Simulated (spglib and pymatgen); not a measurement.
## Cd(BH4)2 structure problem

Given:

```cif
data_H16B4Cd2
_chemical_formula_sum 'Cd2 B4 H16'
_space_group_name_H-M_alt 'P 1'
_space_group_IT_number 1
_cell_length_a 5.86477
_cell_length_b 5.86477
_cell_length_c 6.17218
_cell_angle_alpha 90.000
_cell_angle_beta 90.000
_cell_angle_gamma 90.000
loop_
_space_group_symop_operation_xyz
  'x, y, z'
loop_
_atom_site_label
_atom_site_type_symbol
_atom_site_fract_x
_atom_site_fract_y
_atom_site_fract_z
_atom_site_occupancy
Cd1 Cd 0.50000 0.50000 0.49102 1
Cd2 Cd 0.00000 0.00000 0.99102 1
B1 B 0.23591 0.76409 0.72952 1
B2 B 0.73591 0.73591 0.22952 1
B3 B 0.76409 0.23591 0.72952 1
B4 B 0.26409 0.26409 0.22952 1
H1 H 0.04559 0.69785 0.78626 1
H2 H 0.80215 0.54559 0.28626 1
H3 H 0.95441 0.30215 0.78626 1
H4 H 0.19785 0.45441 0.28626 1
H5 H 0.45441 0.19785 0.28626 1
H6 H 0.69785 0.04559 0.78626 1
H7 H 0.54559 0.80215 0.28626 1
H8 H 0.30215 0.95441 0.78626 1
H9 H 0.37214 0.62786 0.80883 1
H10 H 0.87214 0.87214 0.30883 1
H11 H 0.62786 0.37214 0.80883 1
H12 H 0.12786 0.12786 0.30883 1
H13 H 0.22221 0.77779 0.53362 1
H14 H 0.72221 0.72221 0.03362 1
H15 H 0.77779 0.22221 0.53362 1
H16 H 0.27779 0.27779 0.03362 1
```

Problem. Determine the space group and list the independent atoms.

Solution. Tetragonal, point group 4mm, Pearson symbol tP22; the primitive cell holds 22 atoms. Sites, in one of the equivalent choices of origin:

Space group P4₂nm (No. 102); a = 5.8648 Å, b = 5.8648 Å, c = 6.1722 Å, α = 90.00°, β = 90.00°, γ = 90.00°

```csv
atom,site,symmetry,x,y,z
Cd,2a,2.mm,0.0000,0.0000,0.9910
B,4c,..m,0.2641,0.2641,0.2295
H,8d,1,0.1978,0.4544,0.2863
H,4c,..m,0.1279,0.1279,0.3088
H,4c,..m,0.2778,0.2778,0.0336
```

Structure: Materials Project mp-1190754, relaxed with DFT. (spglib and pymatgen; tolerance 0.01 Å.)
